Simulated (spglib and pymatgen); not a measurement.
HoNiGe3 in Cmmm

```cif
data_Ge12Ho4Ni4
_chemical_formula_sum 'Ho4 Ni4 Ge12'
_space_group_name_H-M_alt 'Cmmm'
_space_group_IT_number 65
_space_group_name_Hall '-C 2 2'
_cell_length_a 4.05091
_cell_length_b 21.44543
_cell_length_c 4.06326
_cell_angle_alpha 90.000
_cell_angle_beta 90.000
_cell_angle_gamma 90.000
loop_
_atom_site_label
_atom_site_type_symbol
_atom_site_symmetry_multiplicity
_atom_site_Wyckoff_symbol
_atom_site_fract_x
_atom_site_fract_y
_atom_site_fract_z
_atom_site_occupancy
Ho1 Ho 4 j 0.50000 0.33140 0.50000 1
Ni1 Ni 4 i 0.00000 0.38935 0.00000 1
Ge1 Ge 4 i 0.00000 0.28360 0.00000 1
Ge2 Ge 4 j 0.50000 0.05744 0.50000 1
Ge3 Ge 4 i 0.00000 0.05758 0.00000 1
```

Problem. What layers does a cut along (100) meet, and what is the surface unit cell?

Solution. Surface mesh 4.063 Å × 21.445 Å, angle 90.0°, area 87.14 Å². The stacking repeats (up to a lateral shift) every 2.025 Å. Layers (atoms within 0.1 Å grouped), per mesh:

```tsv
layer	height (Å)	atoms	gap to next (Å)
1	0.00	Ge6 Ho2 Ni2	2.03
```

Structure: Materials Project mp-1079921, relaxed with DFT. (spglib and pymatgen; tolerance 0.01 Å.)
